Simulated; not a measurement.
## SiO2 (P2_1): the dielectric response by several routes

How strongly does SiO2 (P2_1) screen? Routes: perturbation theory, a sum over states and the RPA step of G0W0.

Program: an electronic-structure code. Level of theory: linear response on LDA, plane waves, PAW. Results are calculated unless marked as measured.

### 1. The starting structure

The structure is monoclinic, space group P2_1 (No. 4). The conventional cell has a = 4.931 Å, b = 8.180 Å, c = 5.005 Å, α = 90.00°, β = 118.37°, γ = 90.00°. Nearest to Si lie 4 O at 1.60 to 1.61 Å. Nearest to Si lie 4 O at 1.60 to 1.62 Å. Nearest to O lie 2 Si at 1.61 to 1.62 Å. Nearest to O lie 2 Si at 1.60 Å. O has 2 Si at 1.61 Å nearest. Nearest to O lie 2 Si at 1.61 Å. Farther neighbours and most contacts between anions are not listed.

The cell and positions are those that the Materials Project relaxed with its own functionals (PBE, PBE+U or r2SCAN), kept fixed.

### 2. Response to a homogeneous field

The response to a uniform field gives ε∞, a yardstick for the screening that GW builds on its mesh.

This step: dielectric response by perturbation theory, LDA, plane waves, PAW; PAW set soft_1.

input.yaml

```yaml
crystal:
  lattice:
    - [4.9307837218, 0.0, 0.0]
    - [0.0, 8.17971366, 0.0]
    - [-2.3780493166, 0.0, 4.4040313598]
  atoms:
    - { symbol: Si, position: [0.58146214, 0.9377826, 0.34949101] }
    - { symbol: Si, position: [0.74575334, 0.56365971, 0.3062191] }
    - { symbol: Si, position: [0.41853786, 0.4377826, 0.65050899] }
    - { symbol: Si, position: [0.25424666, 0.06365971, 0.6937809] }
    - { symbol: O, position: [0.45117988, 0.94626616, 0.59021594] }
    - { symbol: O, position: [0.65077594, 0.75068899, 0.3094447] }
    - { symbol: O, position: [0.10910545, 0.54541515, 0.53409971] }
    - { symbol: O, position: [0.67750332, 0.51128639, 0.96943849] }
    - { symbol: O, position: [0.54882012, 0.44626616, 0.40978406] }
    - { symbol: O, position: [0.34922406, 0.25068899, 0.6905553] }
    - { symbol: O, position: [0.89089455, 0.04541515, 0.46590029] }
    - { symbol: O, position: [0.32249668, 0.01128639, 0.03056151] }
kpoints:
  mp_grid: { grid: [6, 4, 6] }
hamiltonian:
  xc: lda
  pseudopotentials: { kind: paw, paw: { folder: soft_1 }, xc_functional: pbe }
scf:
  occupations: { method: fixed }
dielectric: {}
```

Run with:

```sh
$ dft run input.yaml --threads 3 --pin off --max-ram 92160MiB --backend cuda --events-out ev --progress --plain --runs-dir out --devices 1 --max-vram 13GiB
```

Numbers of over 12 decimals in the logs are rounded to 6 here.

The log of the run:

```text
GPUs: using 1 of 1 available (devices: 1).
Engine: dft, x86_64-unknown-linux-gnu
Pseudopotentials: kind: paw
Pseudopotential: Si, paw, valence charge 4, recommended cutoff 420 eV (normal), soft_1/Si.paw
Pseudopotential: O, paw, valence charge 6, recommended cutoff 420 eV (normal), soft_1/O.paw
Functional definition: SPW92
  exchange = slater_x
  correlation = pw_c
device memory: the entry about to start is reckoned to put 3.4 GiB on a device that reports 56.4 GiB free (of which the cap on the GPU budget leaves the run 13.0 GiB)
GPU FFT provider: cuFFT
GPU libraries: cuBLAS 13.8.2, cuFFT 12.4.0, cuSOLVER 12.3.4
Crystal: 12 atoms, lattice volume = 177.625 Å³
Basis set: ecut = 420 eV, 3479 PW (Γ), exchange–correlation on 72×120×72 points (8 copies of the dense FFT grid, shifted against one another)
Bands: 44, of which v1, the nominal top of the filled ones, is band 32 counted from 1 (31 counted from 0)
Symmetry: 2 space group operations
k-points: 76 of 144 (irreducible under 1 space group operation, time reversal used)
Non-local potential: Si, projectors of the file, l = 0: 2, l = 1: 2, l = 2: 1
Non-local potential: O, projectors of the file, l = 0: 2, l = 1: 2, l = 2: 1
PAW form: soft (Blöchl's): semilocal exchange-correlation on the pseudo side does not see the compensation charge
PAW frozen core: Si, regenerated for the run's functional, and the local potential with it (the file was generated under x = pbe(κ = 0.804, μ = 0.219515), c = pbe(β = 0.066725))
PAW frozen core: O, regenerated for the run's functional, and the local potential with it (the file was generated under x = pbe(κ = 0.804, μ = 0.219515), c = pbe(β = 0.066725))
PAW one-centre angular grid: Si, 110 points (default); XC on 64 Gauss nodes
PAW one-centre angular grid: O, 110 points (default); XC on 64 Gauss nodes
Initial density: superposition of atomic densities (chi_scale 0.1, normalization cell, long waves kept (reshape's long-wave potential 0.01 eV rms))
Initial wavefunctions: pseudopotential atomic-orbital guess
GPU buffer pool allocated for 77760 grid points (all kernels)
GPU transforms: local potential and band sums: pruned to the plane-wave sphere, on 36×60×36
Functional: x = slater, c = lda
SCF iter   1: F=—  HF=-6897.406171 eV  |F-HF|=—  |Δ(HF+E_count)|=         —  Δρ=1.18e-1  dr2=2.21e1  ethr=3.10e-3  ⟨swp⟩=4.8  Hψ=13410  notcnv=0  defer=682
preconditioner: auto → Resta (q_TF=auto, 2.301 Å⁻¹)  ε∞=2.6  [insulator: Δε(μ)=7.239 eV  Ē_g=17.858 eV  n_scr=34 (ndim 8)  ℏωp=22.3 eV  f_vac=0.128  ε∞_Penn≈2.6]
SCF iter   2: F=—  HF=-6891.115479 eV  |F-HF|=—  |Δ(HF+E_count)|=    6.29e0  Δρ=4.08e-2  dr2=1.19e0  ethr=3.10e-3  ⟨swp⟩=4.2  Hψ=9053  notcnv=0  defer=716
SCF iter   3: F=—  HF=-6890.840868 eV  |F-HF|=—  |Δ(HF+E_count)|=   2.75e-1  Δρ=1.87e-2  dr2=3.71e-1  ethr=1.86e-3  ⟨swp⟩=2.0  Hψ=3155  notcnv=0  defer=756
SCF iter   4: F=—  HF=-6890.755804 eV  |F-HF|=—  |Δ(HF+E_count)|=   8.51e-2  Δρ=1.54e-3  dr2=3.95e-3  ethr=5.79e-4  ⟨swp⟩=3.2  Hψ=5483  notcnv=0  defer=759
SCF iter   5: F=—  HF=-6890.758591 eV  |F-HF|=—  |Δ(HF+E_count)|=   2.79e-3  Δρ=7.90e-4  dr2=8.29e-4  ethr=6.17e-6  ⟨swp⟩=3.0  Hψ=5532  notcnv=0  defer=760
SCF iter   6: F=—  HF=-6890.758582 eV  |F-HF|=—  |Δ(HF+E_count)|=   8.17e-6  Δρ=3.02e-4  dr2=1.31e-4  ethr=1.30e-6  ⟨swp⟩=2.0  Hψ=5210  notcnv=0  defer=760
SCF iter   7: F=—  HF=-6890.758573 eV  |F-HF|=—  |Δ(HF+E_count)|=   9.83e-6  Δρ=6.45e-5  dr2=8.53e-6  ethr=2.04e-7  ⟨swp⟩=2.0  Hψ=4638  notcnv=0  defer=760
SCF iter   8: F=—  HF=-6890.758750 eV  |F-HF|=—  |Δ(HF+E_count)|=   1.78e-4  Δρ=1.09e-5  dr2=3.03e-7  ethr=1.33e-8  ⟨swp⟩=2.5  Hψ=5330  notcnv=0  defer=706
SCF iter   9: F=—  HF=-6890.758751 eV  |F-HF|=—  |Δ(HF+E_count)|=   6.49e-7  Δρ=3.00e-6  dr2=1.52e-8  ethr=4.73e-10  ⟨swp⟩=2.0  Hψ=4568  notcnv=0  defer=713
SCF iter  10: F=—  HF=-6890.758751 eV  |F-HF|=—  |Δ(HF+E_count)|=   1.41e-8  Δρ=3.05e-6  dr2=1.16e-8  ethr=2.38e-11  ⟨swp⟩=2.0  Hψ=5356  notcnv=0  defer=714
SCF iter  11: F=—  HF=-6890.758751 eV  |F-HF|=—  |Δ(HF+E_count)|=   2.76e-9  Δρ=4.70e-7  dr2=3.12e-10  ethr=1.81e-11  ⟨swp⟩=2.0  Hψ=4901  notcnv=0  defer=714
SCF iter  12: F=-6890.758751 eV  HF=-6890.758751 eV  |F-HF|=1.27e-11  |Δ(HF+E_count)|=  7.19e-11  Δρ=1.76e-7  dr2=3.76e-11  ethr=1.00e-12  ⟨swp⟩=15.0  Hψ=18389  notcnv=0
SCF 1 converged in 12 iterations: F = -6890.758751 eV  dr2 = 3.76e-11
  greatest PAW one-centre occupation: 0.855 electrons in one spin orbital (limit 2), on the O atom at site 8 (counted from 0), in its partial waves of l = 0
the response reads at least the filled bands of the reference SCF and the lowest empty band at each k-point, and that SCF's band table does not vouch for those bands. The notice of the band table in this run's record says why
device memory: the entry about to start is reckoned to put 0.7 GiB on a device that reports 62.8 GiB free (of which the cap on the GPU budget leaves the run 12.8 GiB)
NSCF: frozen V_eff on 1 k-points
device memory: the entry about to start is reckoned to put 0.8 GiB on a device that reports 63.2 GiB free (of which the cap on the GPU budget leaves the run 12.8 GiB)
NSCF: frozen V_eff on 1 k-points
device memory: the entry about to start is reckoned to put 0.1 GiB (of the 0.4 GiB reckoned in all, the device holds 0.3 GiB already) on a device that reports 63.3 GiB free (of which the cap on the GPU budget leaves the run 12.8 GiB)
device memory: the entry about to start is reckoned to put 2.8 GiB (of the 3.1 GiB reckoned in all, the device holds 0.3 GiB already) on a device that reports 63.5 GiB free (of which the cap on the GPU budget leaves the run 12.8 GiB)
DFPT response loops at Γ: preconditioner auto → none (the input reference at scf.mixing.eps_inf says where Resta's filter doesn't serve); β = 0.50; Broyden in place of MSR1
SCF converged after 12 iterations
Free energy (F): -6890.758751 eV
Harris-Foulkes:  -6890.758751 eV  (|F-HF|=1.27e-11)
Internal energy: -6890.758751 eV  (E = F + TS)
E sigma→0 (E₀):  -6890.758751 eV
Fermi energy:    0.723056 eV
--- Per-component energies (eV) ---
  E_band       = -390.819324
  E_kinetic    = 1546.530078
  E_local      = -4634.183427  (includes V_loc(G=0)·N_el)
  E_nonlocal   = 528.968939
  E_hartree    = 1732.533853
  E_xc         = -789.547285
  E_vxc        = -919.774612  (∫ρ·V_xc dr)
  E_paw        = -3165.170987  (= ΣΔE_a)
  E_vpaw       = -377.435215  (= ΣTr[D̂ρ^β])
  E_aug_tail   = 0.006864  (compensation charges beyond the density's cutoff)
  E_ewald      = -2111.009480
  E_core_change = 1.112695  (= ΣΔE_core)
  E_smearing   = -0.000000  (= −TS)
  E_closure    = -0.000000  (closes the sum)
  Σ components = -6890.758751   (vs F -6890.758751, Δ=0.00e0)
--- Band table (eV; the first three rows and the last of 76) ---
  k-point 0: bands = [... 28 lower, 0.1400, 0.3668, 0.5836, 0.7231, 6.2336, 8.5970, 9.1437, 9.5894, ... 8 higher]
  k-point 1: bands = [... 28 lower, 0.0781, 0.3113, 0.4931, 0.7230, 6.6026, 8.8502, 9.2106, 9.6511, ... 8 higher]
  k-point 2: bands = [... 28 lower, -0.1144, 0.1881, 0.2827, 0.7212, 7.5174, 9.3470, 9.4270, 9.6618, ... 8 higher]
  k-point 75: bands = [... 28 lower, 0.0847, 0.0847, 0.3837, 0.3837, 8.9359, 8.9359, 9.4016, 9.4016, ... 8 higher]
--- Dielectric response (ions clamped): 3 representative field directions + reference, on 76 of 144 k-points (Σ response iterations 30) ---
  k mesh reduced under 1 symmetry operation, with k and −k counted as one. Each operation leaves every solved perturbation unchanged. A smaller set is not considered because the run solves the response to a homogeneous field
  ε∞ (high-frequency dielectric tensor):
        2.254914     0.000000    -0.000326
        0.000000     2.260618     0.000000
       -0.000326     0.000000     2.253454
  Born effective charges Z* (e; rows j = field, columns β = displacement):
    site 0:
         3.35466    0.15176   -0.23338
        -0.35005    3.41075    0.12797
         0.21497   -0.00677    3.32587
    site 1:
         3.34476    0.14196    0.26028
        -0.37490    3.38334    0.01927
        -0.18974   -0.01339    3.35917
    site 2:
         3.35466   -0.15176   -0.23338
         0.35005    3.41075   -0.12797
         0.21497    0.00677    3.32587
    site 3:
         3.34476   -0.14196    0.26028
         0.37490    3.38334   -0.01927
        -0.18974    0.01339    3.35917
    site 4:
        -2.18318    0.46711    0.74401
         0.47080   -1.29324   -0.26878
         0.71020   -0.25470   -1.48950
    site 5:
        -1.13191    0.36472    0.02621
         0.60873   -3.03407   -0.12537
         0.02686   -0.07821   -1.01812
    site 6:
        -2.29463    0.49212   -0.77851
         0.50773   -1.27640    0.30275
        -0.75265    0.28046   -1.47608
    site 7:
        -1.08970   -0.02594   -0.01861
        -0.02788   -1.19038   -0.56298
        -0.00965   -0.56289   -2.70133
    site 8:
        -2.18318   -0.46711    0.74401
        -0.47080   -1.29324    0.26878
         0.71020    0.25470   -1.48950
    site 9:
        -1.13191   -0.36472    0.02621
        -0.60873   -3.03407    0.12537
         0.02686    0.07821   -1.01812
    site 10:
        -2.29463   -0.49212   -0.77851
        -0.50773   -1.27640   -0.30275
        -0.75265   -0.28046   -1.47608
    site 11:
        -1.08970    0.02594   -0.01861
         0.02788   -1.19038    0.56298
        -0.00965    0.56289   -2.70133
  Z* charge neutrality: 2.384e-5 e pre-enforcement
  k-mesh period / interband length: 30.0 Å / 1.02 Å = 29.54 at k = (0.0000, 0.0000, 0.0000), direct gap 5.511 eV — 14 or more, which is no proof of convergence
```

It took 36 s on 1 × NVIDIA H100 80GB HBM3 (shared by 6 runs) with 3 threads of AMD EPYC 7R13 (Zen 3), shared host; peak memory 2.5 GiB; 80 s of CPU time.

One over ε∞ averages 0.44, above the quarter of exact exchange in PBE0, which should therefore fall short.

High-frequency dielectric tensor:

```
2.25 0.00 0.00
0.00 2.26 0.00
0.00 0.00 2.25
```

Born effective charge (e), principal values of the symmetric part by kind of site:

```
atom  atoms with these values    low  middle   high   mean
 Si1                        2   3.26    3.33   3.50   3.36
 Si2                        2   3.24    3.36   3.49   3.36
  O5                        2  -2.83   -1.11  -1.02  -1.66
  O6                        2  -3.16   -1.02  -1.01  -1.73
  O7                        2  -2.95   -1.08  -1.02  -1.68
  O8                        2  -2.89   -1.09  -1.00  -1.66
```

In full for O5:

```
-2.18  0.47  0.74
 0.47 -1.29 -0.27
 0.71 -0.25 -1.49
```

### 3. Independent-particle spectrum

The independent-particle spectrum shows where the oscillator strength lies, before excitons and local fields.

This step: independent-particle optics on LDA, plane waves, PAW; PAW set soft_1.

Edit input.yaml of step 2 so:

```diff
@@ -25,2 +25,4 @@
   occupations: { method: fixed }
-dielectric: {}
+  n_extra_bands: 121
+output:
+  optics: { e_range: [0, 25], de: 0.1, sigma: 0.2 }
```

The log of the run:

```text
[...]
GPUs: using 1 of 1 available (devices: 1).
[...]
GPU FFT provider: cuFFT
GPU libraries: cuBLAS 13.8.2, cuFFT 12.4.0, cuSOLVER 12.3.4
Crystal: 12 atoms, lattice volume = 177.625 Å³
Basis set: ecut = 420 eV, 3479 PW (Γ)
Bands: 153, of which v1, the nominal top of the filled ones, is band 32 counted from 1 (31 counted from 0)
Symmetry: 2 space group operations
[...]
k-points: 60 of 144 (time reversal used)
[...]
GPU buffer pool allocated for 77760 grid points (all kernels)
[...]
SCF iter   1: F=—  HF=-6897.406961 eV  |F-HF|=—  |Δ(HF+E_count)|=         —  Δρ=1.18e-1  dr2=2.22e1  ethr=3.10e-3  ⟨swp⟩=4.0  Hψ=33067  notcnv=0  defer=7076
[...]
SCF iter  12: F=-6890.758748 eV  HF=-6890.758748 eV  |F-HF|=2.73e-12  |Δ(HF+E_count)|=  2.27e-11  Δρ=4.21e-8  dr2=2.16e-12  ethr=1.00e-12  ⟨swp⟩=17.9  Hψ=94237  notcnv=0
SCF 1 converged in 12 iterations: F = -6890.758748 eV  dr2 = 2.16e-12
[...]
Optics k sum: 0 of 60 k-points
Optics k sum: 3 of 60 k-points
[...]
Optics k sum: 60 of 60 k-points
[...]
SCF converged after 12 iterations
Free energy (F): -6890.758748 eV
[...]
Internal energy: -6890.758748 eV  (E = F + TS)
E sigma→0 (E₀):  -6890.758748 eV
Fermi energy:    0.723053 eV
[...]
--- Band table (eV; the first three rows and the last of 60) ---
  k-point 0: bands = [... 28 lower, 0.1400, 0.3668, 0.5836, 0.7231, 6.2336, 8.5970, 9.1437, 9.5894, ... 117 higher]
  k-point 1: bands = [... 28 lower, 0.0781, 0.3113, 0.4931, 0.7230, 6.6026, 8.8502, 9.2106, 9.6511, ... 117 higher]
  k-point 2: bands = [... 28 lower, -0.1144, 0.1881, 0.2827, 0.7212, 7.5174, 9.3470, 9.4270, 9.6618, ... 117 higher]
  k-point 59: bands = [... 28 lower, 0.0847, 0.0847, 0.3837, 0.3837, 8.9359, 8.9359, 9.4016, 9.4016, ... 117 higher]
```

Run time: 90 s. Hardware: 1 × NVIDIA H100 80GB HBM3 (shared by 6 runs) with 3 threads; peak memory 4 GiB; 1.9 min of CPU time.

This step gave:

- ε∞ without local fields (xx, yy, zz): 2.388, 2.395, 2.378
- electrons in the f-sum (xx, yy, zz): 45.65, 45.63, 45.65
- bands in the explicit sum (the static value is completed to all bands): 153

The sum gives ε∞ = 2.39, 2.40 and 2.38 without local fields.

The ε₂ has structure finer than the step of the table below, so its rows give means over 0.5 eV, whole bins alone (the curve runs from 0 to 25 eV). Peaks (eV: height): xx 9.40: 3.05, 13.00: 2.43, 14.40: 2.83; yy 9.50: 3.49, 12.00: 2.3, 14.70: 2.62; zz 10.00: 3.32, 11.40: 2.86, 15.30: 2.49.

Independent particles, no local fields, Gaussian width 0.2 eV. The ε₂ by photon energy; means over each step:

```
photon energy (eV)       xx       yy       zz
               5.5   1.8e-4   2.2e-4   3.0e-4
               6.0  0.00256  0.00327  0.00272
               6.5   0.0103   0.0151   0.0121
               7.0   0.0533   0.0622   0.0592
               7.5    0.378    0.371    0.385
               8.0    0.721    0.727    0.710
               8.5     1.09     1.13     1.04
               9.0     2.28     2.13     1.68
               9.5     2.98     3.32     2.62
              10.0     2.61     3.18     3.18
              10.5     2.29     2.42     2.50
              11.0     2.08     1.90     2.40
              11.5     2.01     1.93     2.70
              12.0     2.19     2.22     2.23
              12.5     2.01     1.95     1.64
              13.0     2.33     1.80     1.63
              13.5     1.81     1.68     1.62
              14.0     2.00     1.80     1.80
              14.5     2.61     2.45     2.03
              15.0     2.03     2.37     2.41
              15.5     2.16     2.17     2.31
              16.0     1.83     2.10     1.90
              16.5     1.64     1.72     1.78
              17.0     1.59     1.51     1.70
              17.5     1.64     1.74     1.67
              18.0     1.63     1.67     1.66
              18.5     1.52     1.34     1.48
              19.0     1.35     1.18     1.25
              19.5     1.06     1.05     1.15
              20.0    0.954    1.000     1.04
              20.5    0.923    0.896    0.905
              21.0    0.942    0.874    0.845
              21.5    0.864    0.774    0.808
              22.0    0.725    0.743    0.789
              22.5    0.713    0.684    0.770
              23.0    0.632    0.637    0.671
              23.5    0.563    0.584    0.565
              24.0    0.545    0.523    0.520
              24.5    0.503    0.502    0.486
```

Independent particles, no local fields, Gaussian width 0.2 eV. The loss function by photon energy; read off at these points:

```
photon energy (eV)       xx       yy       zz
               5.0        0        0        0
               6.0   2.8e-4   3.2e-4   2.9e-4
               7.0  0.00324  0.00400  0.00358
               8.0   0.0477   0.0468   0.0492
               9.0   0.0919   0.0839   0.0798
              10.0    0.223    0.211    0.183
              11.0    0.274    0.286    0.218
              12.0    0.281    0.287    0.356
              13.0    0.290    0.329    0.326
              13.4    0.394    0.346    0.342
              14.0    0.258    0.253    0.274
              15.0    0.422    0.377    0.312
              16.0    0.512    0.446    0.475
              17.0    0.542    0.596    0.536
              18.0    0.571    0.584    0.568
              19.0    0.744    0.816    0.798
              20.0    0.962    0.915    0.914
              21.0    0.965     1.02     1.06
              22.0     1.27     1.12     1.08
              23.0     1.34     1.22     1.31
              23.2     1.37     1.24     1.39
              23.4     1.32     1.25     1.40
              24.0     1.28     1.25     1.34
              25.0     1.27     1.11     1.22
```

[end of part 1 of 2]

[Paths, hosts, dates, memory and timing lines, banners, echoed tables and standing remarks are left out of the program output.]

[Logs are printed without paths, hosts, clocks, repeated set-up lines and the standing remarks that a program may print on its own settings, such as how far it seeks lower states.]

[Runs of the session that timed out or met a known fault of the program may be left out.]

[Cells called generated may have been cut or substituted from an entry of the Crystallography Open Database or the Materials Project.]

[Hosts, paths, dates, database ids (printed as entryN), source tags and the programs' standing remarks are cut or masked in the printed files.]
